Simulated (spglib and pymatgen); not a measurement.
K₂FeO₄: one structure

K$_{2}$FeO$_{4}$: orthorhombic, a = 7.6381 Å, b = 5.7905 Å, c = 10.2441 Å, α = 90.00°, β = 90.00°, γ = 90.00°.

Question: Give the spacings of the planes (311) and (2 0 -1) and the angle between them.

Answer: d(311) = 2.273 Å, d(2 0 -1) = 3.578 Å, angle between normals 40.6°; both lie in the zone [-1 5 -2].

Question: Compute d for (3 0 -1) and (-1 1 3) and their interplanar angle.

Answer: d(3 0 -1) = 2.471 Å, d(-1 1 3) = 2.745 Å, angle between normals 122.9°; both lie in the zone [1 -8 3].

Question: Compute d for (133) and (013) and their interplanar angle.

Answer: d(133) = 1.641 Å, d(013) = 2.941 Å, angle between normals 32.2°; both lie in the zone [6 -3 1].

Structure: Materials Project mp-19320, relaxed with DFT. Worked out with spglib and pymatgen to 0.01 Å.
